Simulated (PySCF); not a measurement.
Gas-phase reaction: 4 AlO + 5 H₂O → 3 Al(OH)₃ + AlH

Computed with PySCF (xtb for GFN2) and rigid-rotor harmonic-oscillator thermochemistry at 1 bar. † marks an energy on the PBE0/def2-TZVP geometry and frequencies; other levels use their own. 6-31G* has spherical d functions here. Open shells (unrestricted): AlO (multiplicity 2); the rest are closed-shell singlets. GFN2 has no spin-polarisation term. B3LYP is the form with VWN-RPA correlation. Al(OH)₃: computed as isolated molecules; such fragments, hydroxides, amides, oligomers or adducts are transient or little studied in the gas. The harmonic model lacks anharmonicity and excited electronic states, which grow with temperature; levels with a mode under 35 cm⁻¹ are left out.

| level | ΔE electronic, kJ | ΔH°(298 K), kJ | ΔS°(298 K), J/K | ΔG°(800 K), kJ |
|---|---|---|---|---|
| B3LYP/6-31G* | -1724 | -1715 | -716 | -1156 |
| BLYP/def2-TZVP† | -1589 | -1579 | -717 | -1021 |
| GFN2-xTB | -1774 | -1770 | -701 | -1227 |
| M06-2X/def2-TZVP† | -1901 | -1891 | -717 | -1332 |
| PBE/def2-SVP | -1692 | -1683 | -709 | -1132 |
| PBE0/def2-SVP† | -1830 | -1820 | -717 | -1262 |
| PBE0/def2-TZVP | -1778 | -1768 | -717 | -1209 |
| LDA/def2-TZVP† | -1825 | -1815 | -717 | -1256 |
| ωB97X-V/def2-TZVP† | -1877 | -1867 | -717 | -1308 |
ΔH° is lowest at M06-2X/def2-TZVP† and highest at BLYP/def2-TZVP†. No reference value is set beside these.
